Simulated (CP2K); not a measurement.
A self-consistent single point of CdS (P3m1, 4 atoms in the cell) with CP2K.

Computed with CP2K with PBEsol, GPW, DZVP-MOLOPT-SR-GTH basis, GTH-PBE potentials (GTH_POTENTIALS).

```yaml
crystal:
  lattice:
    - [4.15242, 0.00000, 0.00000]
    - [-2.07621, 3.59610, 0.00000]
    - [0.00000, 0.00000, 6.74016]
  atoms:
    - { symbol: Cd, position: [0.66667, 0.33333, 0.50742] }
    - { symbol: Cd, position: [0.33333, 0.66667, 0.00000] }
    - { symbol: S, position: [0.66667, 0.33333, 0.87700] }
    - { symbol: S, position: [0.33333, 0.66667, 0.37700] }
```

Reference input (self-consistent single point, DFT PBEsol, GPW, DZVP-MOLOPT-SR-GTH basis, GTH-PBE potentials (GTH_POTENTIALS)): CUTOFF = 500 Ry; REL_CUTOFF = 40 Ry; SMEAR/METHOD = FERMI_DIRAC; ELECTRONIC_TEMPERATURE = 232.09 K; KPOINTS/SCHEME = MONKHORST-PACK 3 3 2; GAMMA_CENTERED = T; XC_FUNCTIONAL = PBE:PBESOL; Cd/BASIS_SET = DZVP-MOLOPT-SR-GTH-q12; Cd/POTENTIAL = GTH-PBE-q12; S/BASIS_SET = DZVP-MOLOPT-SR-GTH-q6; S/POTENTIAL = GTH-PBE-q6; METHOD = GPW. This run's input differs from it in these lines:

```diff
@@ -35,3 +35,3 @@
         METHOD FERMI_DIRAC
-        ELECTRONIC_TEMPERATURE [K] 232.09
+        ELECTRONIC_TEMPERATURE [K] 11604.5
       &END SMEAR
```

The program printed (abridged):

```
 SCF WAVEFUNCTION OPTIMIZATION

  Step     Update method      Time    Convergence         Total energy    Change
     1 NoMix/Diag. 0.40E+00      -     2.02752194      -112.5342098297 -1.13E+02
     2 Broy./Diag. 0.40E+00      -     0.09239882      -112.6934722233 -1.59E-01
     3 Broy./Diag. 0.40E+00      -     0.02645623      -112.5645532252  1.29E-01
     4 Broy./Diag. 0.40E+00      -     0.00976656      -112.4757563587  8.88E-02
     5 Broy./Diag. 0.40E+00      -     0.00103881      -112.4505881576  2.52E-02
     6 Broy./Diag. 0.40E+00      -     0.00124011      -112.4583499264 -7.76E-03
   [... 90 lines left out ...]
    97 Broy./Diag. 0.40E+00      -     0.00112515      -112.4607249793  3.15E-08
    98 Broy./Diag. 0.40E+00      -     0.00001192      -112.4607250133 -3.40E-08
    99 Broy./Diag. 0.40E+00      -     0.00113322      -112.4607250200 -6.70E-09
   100 Broy./Diag. 0.40E+00      -     0.00113261      -112.4607249817  3.83E-08
  Leaving inner SCF loop after reaching   100 steps.

  Overlap energy of the core charge distribution:               0.00000000054947
  Self energy of the core charge distribution:               -196.07419812646702
  Core Hamiltonian energy:                                     58.93300220853554
  Hartree energy:                                              42.33328960251353
   [... lines left out ...]
  Fermi energy:                                                 0.16596349197307
  Total energy:                                              -112.46072498166609
   [... lines left out ...]
 *  /   \                                                                      *
 * [ABORT]                                                                     *
 *  \___/     SCF run NOT converged. To continue the calculation regardless,   *
 *    |             please set the keyword IGNORE_CONVERGENCE_FAILURE.         *
 *  O/|                                                                        *
 * /| |                                                                        *
 * / \                                                            qs_scf.F:702 *
 *******************************************************************************

 ===== Routine Calling Stack =====

            4 scf_env_do_scf
            3 qs_energies
            2 qs_forces
            1 CP2K
Abort(1) on node 0 (rank 0 in comm 0): application called MPI_Abort(MPI_COMM_WORLD, 1) - process 0
```

The run ended unconverged after 100 iterations. 

The starting cell has typed, rounded lattice constants, without a prior relaxation at this level. Its lattice was rescaled by up to half a per cent. One atom was moved a little off its site on purpose. Values carry the incompleteness of an atom-centred basis. The potentials were made for another functional than the one used.

Cost on one core of a shared machine: roughly 3 min.
